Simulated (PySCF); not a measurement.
Gas-phase reaction: GeO₂ + I₂ → GeI₂ + 2 O

Computed with PySCF and rigid-rotor harmonic-oscillator thermochemistry at 1 bar. † marks an energy on the PBE0/def2-TZVP geometry and frequencies; other levels use their own. Open shells (unrestricted): O (multiplicity 3, electronic degeneracy 9); the rest are closed-shell singlets. Spin-orbit splitting is ignored; it lowers the true energy and changes the entropy of O. B3LYP is the form with VWN-RPA correlation. I: scalar-relativistic def2 core potential, no spin-orbit coupling. Ge: all electrons, no relativistic terms. GeO₂: computed as isolated molecules; such fragments, hydroxides, amides, oligomers or adducts are transient or little studied in the gas. The harmonic model lacks anharmonicity and excited electronic states, which grow with temperature; levels with a mode under 35 cm⁻¹ are left out. Soft modes under 120 cm⁻¹ make the harmonic entropy rough for GeI₂.

```json
[
 {"level": "B3LYP/def2-TZVP†", "ΔE electronic, kJ": "545", "ΔH°(298 K), kJ": "538", "ΔS°(298 K), J/K": "154", "ΔG°(1200 K), kJ": "347"},
 {"level": "BLYP/def2-TZVP†", "ΔE electronic, kJ": "616", "ΔH°(298 K), kJ": "608", "ΔS°(298 K), J/K": "154", "ΔG°(1200 K), kJ": "417"},
 {"level": "M06-2X/def2-TZVP†", "ΔE electronic, kJ": "547", "ΔH°(298 K), kJ": "540", "ΔS°(298 K), J/K": "154", "ΔG°(1200 K), kJ": "348"},
 {"level": "PBE/def2-SVP", "ΔE electronic, kJ": "613", "ΔH°(298 K), kJ": "606", "ΔS°(298 K), J/K": "152", "ΔG°(1200 K), kJ": "418"},
 {"level": "PBE/def2-TZVP†", "ΔE electronic, kJ": "640", "ΔH°(298 K), kJ": "632", "ΔS°(298 K), J/K": "154", "ΔG°(1200 K), kJ": "441"},
 {"level": "PBE0/def2-QZVP†", "ΔE electronic, kJ": "537", "ΔH°(298 K), kJ": "529", "ΔS°(298 K), J/K": "154", "ΔG°(1200 K), kJ": "338"},
 {"level": "ωB97M-V/def2-TZVP†", "ΔE electronic, kJ": "547", "ΔH°(298 K), kJ": "539", "ΔS°(298 K), J/K": "154", "ΔG°(1200 K), kJ": "348"},
 {"level": "ωB97X-V/def2-TZVP†", "ΔE electronic, kJ": "558", "ΔH°(298 K), kJ": "551", "ΔS°(298 K), J/K": "154", "ΔG°(1200 K), kJ": "360"}
]
```
ΔH° is lowest at PBE0/def2-QZVP† and highest at PBE/def2-TZVP†. No reference value is set beside these.
